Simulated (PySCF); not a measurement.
Gas-phase reaction: 2 ICl → I₂ + Cl₂

Energies from PySCF (xtb for GFN2), thermal terms from the rigid-rotor harmonic-oscillator model, ideal gas at 1 bar. † marks an energy on the PBE0/def2-TZVP geometry and frequencies; other levels use their own. MP2 freezes the core. All species are closed-shell singlets. I: scalar-relativistic def2 core potential, no spin-orbit coupling. MP2 isn't extrapolated to the basis-set limit; its ΔH°(298 K) is 13.6 kJ in def2-SVP and 19.9 kJ in def2-TZVPP. The harmonic model lacks anharmonicity and excited electronic states, which grow with temperature; levels with a mode under 35 cm⁻¹ are left out.

ΔH° and ΔS° at 298 K: GFN2-xTB 6 kJ, -12 J/K; M06-2X/def2-TZVP† 17 kJ, -11 J/K; MP2/def2-SVP† 14 kJ, -11 J/K; MP2/def2-TZVPP† 20 kJ, -11 J/K; LDA/def2-TZVP† 18 kJ, -11 J/K.

**Question.** With the heat capacities included, give log10 K (1 bar) at 500, 600, 1000, 1400, 2000 K from GFN2-xTB, M06-2X/def2-TZVP†, MP2/def2-SVP†, MP2/def2-TZVPP†, LDA/def2-TZVP†.

**Answer.** 
```json
[
 {"T (K)": "500", "GFN2-xTB": "-1.3", "M06-2X/def2-TZVP†": "-2.4", "MP2/def2-SVP†": "-2.0", "MP2/def2-TZVPP†": "-2.7", "LDA/def2-TZVP†": "-2.5"},
 {"T (K)": "600", "GFN2-xTB": "-1.2", "M06-2X/def2-TZVP†": "-2.1", "MP2/def2-SVP†": "-1.8", "MP2/def2-TZVPP†": "-2.3", "LDA/def2-TZVP†": "-2.2"},
 {"T (K)": "1000", "GFN2-xTB": "-1.0", "M06-2X/def2-TZVP†": "-1.5", "MP2/def2-SVP†": "-1.3", "MP2/def2-TZVPP†": "-1.6", "LDA/def2-TZVP†": "-1.6"},
 {"T (K)": "1400", "GFN2-xTB": "-0.9", "M06-2X/def2-TZVP†": "-1.2", "MP2/def2-SVP†": "-1.1", "MP2/def2-TZVPP†": "-1.3", "LDA/def2-TZVP†": "-1.3"},
 {"T (K)": "2000", "GFN2-xTB": "-0.8", "M06-2X/def2-TZVP†": "-1.1", "MP2/def2-SVP†": "-1.0", "MP2/def2-TZVPP†": "-1.1", "LDA/def2-TZVP†": "-1.1"}
]
```
